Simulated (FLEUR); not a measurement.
## FLEUR run on Y3GaC (P1, 5 atoms in the cell): self-consistent single point

Computed with PBEsol, all-electron FLAPW (FLEUR), scalar-relativistic valence.

Input as run:

Input of the input generator:

```
Y3GaC crystal
&input film=f /
4.8542900000 0.0000000000 0.0000000000
0.0000000000 4.8542900000 0.0000000000
0.0000000000 0.0000000000 4.8542900000
1.8897261246
1.0 1.0 1.0

5
39 0.5027350000 0.0049010000 0.4979010000
39 -0.0120680000 0.4869480000 0.4829550000
39 0.4901800000 0.5111890000 -0.0056830000
31 0.0071850000 -0.0111240000 0.0103640000
6 0.5119680000 0.5080860000 0.5144630000

&comp jspins=1 /
&exco xctyp='PBEs' /
&kpt div1=4 div2=4 div3=4 gamma=t /
&end /
```

```xml
<?xml version="1.0" encoding="UTF-8" standalone="no"?>
<fleurInput fleurInputVersion="0.39">
   <comment>
      Y3GaC crystal                                                                                       
   </comment>
   <calculationSetup>
      <cutoffs Kmax="4.1" Gmax="12.3" GmaxXC="12.3" numbands="0"/>
      <scfLoop itmax="60" minDistance="0.00001" maxIterBroyd="40" imix="Anderson" alpha="0.05" precondParam="0.0" spinf="2.0"/>
      <coreElectrons ctail="T" frcor="F" kcrel="0" coretail_lmax="0"/>
      <xcFunctional name="PBEs" relativisticCorrections="F"/>
      <magnetism jspins="1"/>
      <soc l_soc="F" theta="0.0" phi="0.0" spav="F"/>
      <expertModes spex="0" secvar="F"/>
      <geometryOptimization l_f="T" forcealpha="1.0" forcemix="BFGS" epsdisp="0.00001" epsforce="0.00001"/>
      <ldaU l_linMix="F" mixParam="0.05" spinf="1.0"/>
   </calculationSetup>
   <cell>
      <bzIntegration valenceElectrons="50.0" mode="hist" fermiSmearingEnergy="0.00367493">
         <kPointListSelection listName="default-1"/>
         <!-- k-points included here -->
         <xi:include xmlns:xi="http://www.w3.org/2001/XInclude" href="kpts.xml"> </xi:include>
      </bzIntegration>
      <!-- symmetry operations included here -->
      <xi:include xmlns:xi="http://www.w3.org/2001/XInclude" href="sym.xml"> </xi:include>
      <bulkLattice scale="1.0">
         <bravaisMatrix>
            <row-1>    9.1732786293845336     0.0000000000000000     0.0000000000000000</row-1>
            <row-2>    0.0000000000000000     9.1732786293845336     0.0000000000000000</row-2>
            <row-3>    0.0000000000000000     0.0000000000000000     9.1732786293845336</row-3>
         </bravaisMatrix>
      </bulkLattice>
   </cell>
   <atomSpecies>
      <species name="Yttrium (Y)" element="Y" atomicNumber="39">
         <mtSphere radius="2.56" gridPoints="903" logIncrement="0.014"/>
         <atomicCutoffs lmax="10" lnonsphr="8"/>
         <electronConfig flipSpins="F">
            <coreConfig>(1s1/2) (2s1/2) (2p1/2) (2p3/2) (3s1/2) (3p1/2) (3p3/2) (3d3/2) (3d5/2)</coreConfig>
            <valenceConfig>(4s1/2) (4p1/2) (4p3/2) (5s1/2) (4d3/2) (4d5/2)</valenceConfig>
            <stateOccupation state="(4d3/2)" spinUp="0.2" spinDown="0.2"/>
            <stateOccupation state="(4d5/2)" spinUp="0.3" spinDown="0.3"/>
         </electronConfig>
         <energyParameters s="5" p="5" d="4" f="4"/>
         <lo type="SCLO" l="0" n="4" eDeriv="0"/>
         <lo type="SCLO" l="1" n="4" eDeriv="0"/>
      </species>
      <species name="Gallium (Ga)" element="Ga" atomicNumber="31">
         <mtSphere radius="2.63" gridPoints="925" logIncrement="0.014"/>
         <atomicCutoffs lmax="10" lnonsphr="8"/>
         <electronConfig flipSpins="F">
            <coreConfig>(1s1/2) (2s1/2) (2p1/2) (2p3/2) (3s1/2) (3p1/2) (3p3/2)</coreConfig>
            <valenceConfig>(4s1/2) (3d3/2) (3d5/2) (4p1/2) (4p3/2)</valenceConfig>
            <stateOccupation state="(4p1/2)" spinUp="0.1666666666667" spinDown="0.1666666666667"/>
            <stateOccupation state="(4p3/2)" spinUp="0.3333333333333" spinDown="0.3333333333333"/>
         </electronConfig>
         <energyParameters s="4" p="4" d="3" f="4"/>
         <lo type="HELO" l="2" n="4" eDeriv="0"/>
      </species>
      <species name="Carbon (C)" element="C" atomicNumber="6">
         <mtSphere radius="1.44" gridPoints="509" logIncrement="0.02"/>
         <atomicCutoffs lmax="6" lnonsphr="4"/>
         <electronConfig flipSpins="F">
            <coreConfig>(1s1/2)</coreConfig>
            <valenceConfig>(2s1/2) (2p1/2) (2p3/2)</valenceConfig>
            <stateOccupation state="(2p1/2)" spinUp="0.3333333333333" spinDown="0.3333333333333"/>
            <stateOccupation state="(2p3/2)" spinUp="0.6666666666667" spinDown="0.6666666666667"/>
         </electronConfig>
         <energyParameters s="2" p="2" d="3" f="4"/>
      </species>
   </atomSpecies>
   <atomGroups>
      <atomGroup species="Yttrium (Y)">
         <relPos label="                   1">-.4972650000 .0049010000 .4979010000</relPos>
         <force calculate="T" relaxXYZ="TTT"/>
      </atomGroup>
      <atomGroup species="Yttrium (Y)">
         <relPos label="                   2">-.0120680000 .4869480000 .4829550000</relPos>
         <force calculate="T" relaxXYZ="TTT"/>
      </atomGroup>
      <atomGroup species="Yttrium (Y)">
         <relPos label="                   3">.4901800000 -.4888110000 -.0056830000</relPos>
         <force calculate="T" relaxXYZ="TTT"/>
      </atomGroup>
      <atomGroup species="Gallium (Ga)">
         <relPos label="                   4">.0071850000 -.0111240000 .0103640000</relPos>
         <force calculate="T" relaxXYZ="TTT"/>
      </atomGroup>
      <atomGroup species="Carbon (C)">
         <relPos label="                   5">-.4880320000 -.4919140000 -.4855370000</relPos>
         <force calculate="T" relaxXYZ="TTT"/>
      </atomGroup>
   </atomGroups>
   <output dos="F" band="F" slice="F">
      <checks vchk="F" cdinf="F"/>
      <bandDOS minEnergy="-.5*Htr" maxEnergy="0.5*Htr" sigma="0.015" storeEVData="T"/>
      <vacuumDOS vacdos="F" integ="F" star="F" nstars="0" locx1="0.0" locy1="0.0" locx2="0.0" locy2="0.0" nstm="0" tworkf="0.0"/>
      <unfoldingBand unfoldBand="F" supercellX="1" supercellY="1" supercellZ="1"/>
      <plotting iplot="0" polar="F">
         <plot TwoD="T" vec1="  1.0  0.0  0.0" vec2="  0.0  1.0  0.0" vec3="  0.0  0.0  1.0" zero="  0.0  0.0  0.0" file="plot"/>
      </plotting>
      <chargeDensitySlicing numkpt="0" minEigenval="0.0" maxEigenval="0.0" nnne="0" pallst="F"/>
      <specialOutput eonly="F"/>
      <magneticCircularDichroism mcd="F" energyLo="-10.0" energyUp="0.0"/>
   </output>
  <!-- We include the file relax.xml here to enable relaxations (see documentation) -->
  <xi:include xmlns:xi="http://www.w3.org/2001/XInclude" href="relax.xml"> <xi:fallback/> </xi:include>
</fleurInput>
```

Log, with long lists cut:

```
      Welcome to FLEUR        (www.flapw.de)
      MaX-Release 8.1          (www.max-centre.eu)

 ========== k-point set info ==========
 Selected k-point list: default-1
 k-point list type: mesh
 4 x 4 x 4
 Number of k points: 36

 ------------Calculation Setup---------------------------
           1           2           3           4           6           9          12          18          36
 Number of basis functions:          962
 Iteration:     1   Distance:      13.69639586 me/bohr^3
 Iteration:     2   Distance:      11.32773056 me/bohr^3
 Iteration:     3   Distance:       4.19064663 me/bohr^3
 Iteration:     4   Distance:       4.32251085 me/bohr^3
 Iteration:     5   Distance:       0.97829794 me/bohr^3
 Iteration:     6   Distance:       0.71301190 me/bohr^3
   [... 10 lines left out ...]
 Iteration:    17   Distance:       0.00022904 me/bohr^3
 Iteration:    18   Distance:       0.00008604 me/bohr^3
 Iteration:    19   Distance:       0.00001961 me/bohr^3
 Iteration:    20   Distance:       0.00003125 me/bohr^3
 Iteration:    21   Distance:       0.00000761 me/bohr^3
 Reset of history

 Run finished successfully
 Stop message:
   Structural relaxation: new displacements generated

[file out, last iteration]
             iter=     22
          p o t e n t i a l   g e n e r a t o r
[...]
          integral of pseudo charge density inside the slab=        0.000000   0.000000
     coulomb potential in the interstitial region:
          density-coulomb potential integrals
          total density-coulomb potenti   -19086.0309449259
          density-effective potential integrals for spin  1
          total density-effective poten   -1.9614523669E+04
          charge density-energy density integrals
          total charge density-energy d   -4.0261868483E+02
 Updated energy parameters for spin:           1
  Atom    1 5s branch from -1.19 to  2.43 htr. ; e_l =  0.2069
  Atom    1 5p branch from -0.38 to  3.07 htr. ; e_l =  0.3157
  Atom    1 4d branch from -5.04 to  0.89 htr. ; e_l =  0.3221
  Atom    1 4f branch from -9.99 to  2.18 htr. ; e_l =  0.5547
  Atom    1 4s branch from-13.03 to -1.19 htr. ; e_l(l -1.2590
  Atom    1 4p branch from-10.01 to -0.38 htr. ; e_l(l -0.5288
  Atom    2 5s branch from -1.19 to  2.43 htr. ; e_l =  0.2065
  Atom    2 5p branch from -0.38 to  3.07 htr. ; e_l =  0.3152
  Atom    2 4d branch from -5.04 to  0.90 htr. ; e_l =  0.3220
  Atom    2 4f branch from -9.99 to  2.18 htr. ; e_l =  0.5542
  Atom    2 4s branch from-13.02 to -1.19 htr. ; e_l(l -1.2577
  Atom    2 4p branch from-10.01 to -0.38 htr. ; e_l(l -0.5278
  Atom    3 5s branch from -1.19 to  2.43 htr. ; e_l =  0.2069
  Atom    3 5p branch from -0.38 to  3.07 htr. ; e_l =  0.3156
  Atom    3 4d branch from -5.04 to  0.90 htr. ; e_l =  0.3223
  Atom    3 4f branch from -9.99 to  2.18 htr. ; e_l =  0.5546
  Atom    3 4s branch from-13.02 to -1.19 htr. ; e_l(l -1.2577
  Atom    3 4p branch from-10.01 to -0.38 htr. ; e_l(l -0.5277
  Atom    4 4s branch from -4.94 to  0.69 htr. ; e_l =  0.1150
  Atom    4 4p branch from -3.14 to  1.22 htr. ; e_l =  0.3280
  Atom    4 3d branch from -9.99 to -0.20 htr. ; e_l = -0.2119
  Atom    4 4f branch from -9.99 to  2.83 htr. ; e_l =  0.6952
  Atom    4-4d branch from  1.73 to  1.73 htr. ; e_l(l  1.7332
  Atom    5 2s branch from -9.39 to  2.14 htr. ; e_l = -0.2315
  Atom    5 2p branch from -9.99 to  1.91 htr. ; e_l = -0.0183
  Atom    5 3d branch from -9.99 to  6.02 htr. ; e_l =  0.1968
  Atom    5 4f branch from -9.99 to 10.16 htr. ; e_l =  0.3568
[...]
 fermi energy and band-weighting factors:
at   0.00000   0.00000   0.00000   k-weight:    0.015625
   39 eigenvalues :
   -1.260937   -1.256720   -1.256014   -0.538391   -0.537963   -0.537778   -0.525639   -0.525473
   -0.525020   -0.515414   -0.515052   -0.515022   -0.218895   -0.218878   -0.218832   -0.218740
   -0.218694   -0.077859    0.059834    0.257052    0.261379    0.266700    0.267665    0.270551
    0.281496    0.284665    0.290528    0.347386    0.352759    0.353859    0.388947    0.410910
    0.412181    0.413234    0.460603    0.465945    0.512034    0.531900    0.533808
   [... 2 blocks of this kind left out ...]

[...]
FERMIE:
          first approx. to ef    (T=0)  :   0.281496 htr   (energy of the highest occ. eigenvalue)
          number of occ. states  (T=0)  :        900
          first approx. to seigv (T=0)  : -16.356081 htr
          sum of weights of occ. states :  25.000000
          sum of semicore charge        :   0.000000 e
FERHIS:  Fermi-Energy by histogram:
          bandgap                     :   0.003169 htr
          charge neutrality (T=0)     :   0.000000    (zero if the highest occ. eigenvalue is "entirely" occupied)
     EF_NEWTON:  Adjust Fermi-Energy by Newton-Method.
               Number of iterations needed  :   4
               The error in the weight is   : -0.57732E-14
               The error in ef is           :  0.25837E-15 htr
     -->  new fermi energy            :   0.283753 htr
          valence charge              :  50.000000 e
          actual charge blw ef-8kt    :  46.250000 e
          actual charge blw ef+8kt    :  50.000000 e
          number of occ. states       :       923
          sum of the valence weights  :   25.000000
          entropy         :   0.587885 *kb htr/K =   0.00000 htr/K
          sum of val. single particle energies:       -16.3547813209 htr
 Direct bandgap for spin            1 :    3.1691424494603715E-003  Htr
 at k-point            1  with k-vector    0.0000000000000000        0.0000000000000000        0.0000000000000000
          valence density: spin= 1
[...]
     l-like charge
     atom     s        p        d        f        total
 -->  1    2.11826  5.90214  0.73607  0.02179    8.78240
 -->  2    2.11961  5.90089  0.74901  0.02263    8.79667
 -->  3    2.11900  5.90204  0.74490  0.02248    8.79287
 -->  4    1.06199  1.00902  9.95484  0.00300   12.02941
 -->  5    0.81068  1.33807  0.00377  0.00033    2.15291
          total charge for spin  1=   50.000000
          interst. charge =       9.445746
          mt charge=              8.782403    8.796667    8.792868   12.029411
          mt charge=              2.152905
          total charge  =   50.000000
          z= 39.     r(1)=  0.839401E-05     dx= 0.014000     m.t.index= 903
               n    l     j    energy       weight
               1.   0.   0.5 -618.6785      2.0000
               2.   0.   0.5  -84.3344      2.0000
               2.   1.   0.5  -76.9542      2.0000
   [... 6 lines left out ...]
          atom type    1  (spin 1)
          kinetic energy=  0.343307434550E+04     sum of the eigenvalues= -0.199308790077E+04
          0.00001184  electrons lost from core.
   [... 4 blocks of this kind left out ...]

          total charge for spin  1=  154.000000
          interst. charge =       9.446093
          mt charge=             36.782391   36.796655   36.792856   30.029185
          mt charge=              4.152820
          total charge  =  154.000000
          zc=   154.000000     qfix=    1.000000
     t o t a l  e n e r g y
          sum of eigenvalues =             -7123.9885947041
          density-coulomb potential int   -19086.0309449259
          density-effective potential i   -19614.5236689306
          charge density-ex.-corr.energ     -402.6186848322
          el.-nucl. inter. diff. m.t.       4072.5964307150
          Madelung term for atom type:       -20.5025318300
          el.-nucl. inter. diff. m.t.       4072.7313942451
          Madelung term for atom type:       -20.3944632517
          el.-nucl. inter. diff. m.t.       4072.6972038358
          Madelung term for atom type:       -20.4297254395
          el.-nucl. inter. diff. m.t.       2340.6844710907
          Madelung term for atom type:       -11.1587717435
          el.-nucl. inter. diff. m.t.         41.5674379711
          Madelung term for atom type:        -4.0717310650
 ---->    total energy=                   -12131.9332442563 htr
 ---->    (input%tkb*entropy) TS=              0.0021604351 htr
 ---->    free energy=                    -12131.9354046914 htr
      extrapolation for T->0
 ---->    total electron energy=          -12131.9343244738 htr
 ***** TOTAL FORCES ON ATOMS *****
 TOTAL FORCE FOR ATOM TYPE=  1  X= -4.562   Y=  0.045   Z=  4.567
                       FX_TOT=-0.003068 FY_TOT=-0.004496 FZ_TOT= 0.001313
 TOTAL FORCE FOR ATOM TYPE=  2  X= -0.111   Y=  4.467   Z=  4.430
                       FX_TOT= 0.013262 FY_TOT= 0.006014 FZ_TOT= 0.005572
 TOTAL FORCE FOR ATOM TYPE=  3  X=  4.497   Y= -4.484   Z= -0.052
                       FX_TOT= 0.000474 FY_TOT=-0.000729 FZ_TOT= 0.004087
 TOTAL FORCE FOR ATOM TYPE=  4  X=  0.066   Y= -0.102   Z=  0.095
                       FX_TOT=-0.001548 FY_TOT= 0.002332 FZ_TOT=-0.001205
 TOTAL FORCE FOR ATOM TYPE=  5  X= -4.477   Y= -4.512   Z= -4.454
                       FX_TOT=-0.009081 FY_TOT=-0.003095 FZ_TOT=-0.009716
```

The run converged in 21 iterations. FLEUR gives forces in its relaxation mode, with a further iteration, so its stop message speaks of a relaxation.

The starting cell comes from a database of computed structures (which also holds hypothetical and non-ambient phases and stackings), without a prior relaxation at this level. Its atoms were displaced at random from the sites of space group no. 221. Values depend on the basis (sphere radii, cutoffs, local orbitals), which need not be converged. The log's line on a gap gives a spacing of levels on this mesh, which the program prints for metals too.

Cost on one core of a shared machine: roughly 10 min.
